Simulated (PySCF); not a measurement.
Gas-phase reaction: B₂O + B(OH)₃ + 2 O → (HBO₂)₃

Energies from PySCF, thermal terms from the rigid-rotor harmonic-oscillator model, ideal gas at 1 bar. † marks an energy on the PBE0/def2-TZVP geometry and frequencies; other levels use their own. 6-31G* has spherical d functions here. Open shells (unrestricted): O (multiplicity 3); the rest are closed-shell singlets. Spin-orbit splitting is ignored; it lowers the true energy and changes the entropy of O. B3LYP is the form with VWN-RPA correlation. Strong static correlation: B₂O.

LDA/def2-TZVP† gives ΔH°(298 K) = -2283 kJ.

What do PBE0/def2-TZVP, ωB97X-V/def2-TZVP†, B3LYP/6-31G* give?

PBE0/def2-TZVP: -1935 kJ; ωB97X-V/def2-TZVP†: -1926 kJ; B3LYP/6-31G*: -1924 kJ. For scale, ΔH°(298 K) is -2283 kJ at this level, -1919 kJ at ωB97M-V/def2-TZVP†, and runs from -2605 to -1448 kJ over the 18 levels computed.
